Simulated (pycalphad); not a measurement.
Phase fractions of Sn-82.8Zn (at.%)

Computed with pycalphad from the COST 507 light-alloy database (1999), at 1 atm. The data set is of 1999 and partly superseded. Phase fractions are per mole of atoms.

```tsv
T (K)	liquid	hcp (Zn)	bct (Sn)
650	1.000	-	-
620	0.388	0.612	-
590	0.299	0.701	-
560	0.256	0.744	-
530	0.229	0.771	-
500	0.211	0.789	-
470	-	0.827	0.173
440	-	0.827	0.173
410	-	0.827	0.173
380	-	0.827	0.173
350	-	0.828	0.172
320	-	0.828	0.172
```
